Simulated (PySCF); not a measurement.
CH7FN2Si2, SMILES N1C[Si@@H](F)[Si@H]1N. Coordinates come from a B3LYP-D3(BJ)/def2-SVP optimisation. The structure was generated by enumeration; whether it is a known compound was not checked. The values are those of a single conformer.

Computed equilibrium geometry at B3LYP-D3(BJ)/def2-SVP (PySCF confirms it by a frequency run) as bond lengths and angles (one conformer of several):
Atoms: N1 Si2 N3 C4 Si5 F6 H7 H8 H9 H10 H11 H12 H13. Bond lengths (Å): N1–Si2 1.723, N1–H7 1.014, N1–H8 1.015, Si2–N3 1.747, Si2–Si5 2.352, Si2–H9 1.496, N3–C4 1.474, N3–H10 1.017, C4–Si5 1.917, C4–H11 1.107, C4–H12 1.107, Si5–F6 1.642, Si5–H13 1.493. Bond angles (°): Si2–N1–H7 121.7, Si2–N1–H8 122.6, H7–N1–H8 112.4, N1–Si2–N3 115.1, N1–Si2–Si5 125.6, N1–Si2–H9 103.0, N3–Si2–Si5 74.8, N3–Si2–H9 117.4, Si5–Si2–H9 119.6, Si2–N3–C4 112.3, Si2–N3–H10 129.4, C4–N3–H10 118.2, N3–C4–Si5 95.9, N3–C4–H11 113.4, N3–C4–H12 113.5, Si5–C4–H11 113.0, Si5–C4–H12 113.4, H11–C4–H12 107.5, Si2–Si5–C4 77.0, Si2–Si5–F6 118.3, Si2–Si5–H13 125.4, C4–Si5–F6 112.5, C4–Si5–H13 115.3, F6–Si5–H13 105.6.
Charge 0, spin multiplicity 1.
